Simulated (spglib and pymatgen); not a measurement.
## Ho(Co₂B)₆ in R-3m

```cif
data_B18Co36Ho3
_chemical_formula_sum 'Ho3 Co36 B18'
_space_group_name_H-M_alt 'R-3m :H'
_space_group_IT_number 166
_space_group_name_Hall '-R 3 2"'
_cell_length_a 9.33484
_cell_length_b 9.33484
_cell_length_c 7.34339
_cell_angle_alpha 90.000
_cell_angle_beta 90.000
_cell_angle_gamma 120.000
loop_
_atom_site_label
_atom_site_type_symbol
_atom_site_symmetry_multiplicity
_atom_site_Wyckoff_symbol
_atom_site_fract_x
_atom_site_fract_y
_atom_site_fract_z
_atom_site_occupancy
Ho1 Ho 3 a 0.00000 0.00000 0.00000 1
Co1 Co 18 g 0.36747 0.36747 0.50000 1
Co2 Co 18 h 0.09049 0.18098 0.36634 1
B1 B 18 h 0.18394 0.36788 0.04723 1
```

### Question
Do the factor-group analysis of the Γ-point phonons.

### Answer
Point group -3m, 19 atoms in the primitive cell, 57 modes. Γ = 5A1g + 4A2g + 9Eg + 3A1u + 7A2u + 10Eu. Acoustic: A2u + Eu. IR active: 6A2u + 9Eu. Raman active: 5A1g + 9Eg. Silent: 4A2g + 3A1u. (Labels as in phonopy's character tables, standard setting.)

### Question
Can this crystal be polar, piezoelectric or chiral, and how many independent tensor components has it?

### Answer
```
Item                                                                                                   Value
------------------------  ----------------------------------------------------------------------------------
Point group                                                                                              -3m
Centre of inversion                                                                                      yes
Chiral (Sohncke) group                                                                                    no
Spontaneous polarisation                                                                           forbidden
Dielectric tensor                                                      2 independent; non-zero ε11, ε22, ε33
Piezoelectric tensor                                                                                all zero
Elastic tensor            6 independent; non-zero C11, C12, C13, C14, C22, C23, C24, C33, C44, C55, C56, C66
```

(Cartesian frame: a along x, b in the xy plane; Voigt indices.)

Structure: Materials Project mp-1105128, relaxed with DFT. Worked out with spglib and pymatgen to 0.01 Å.
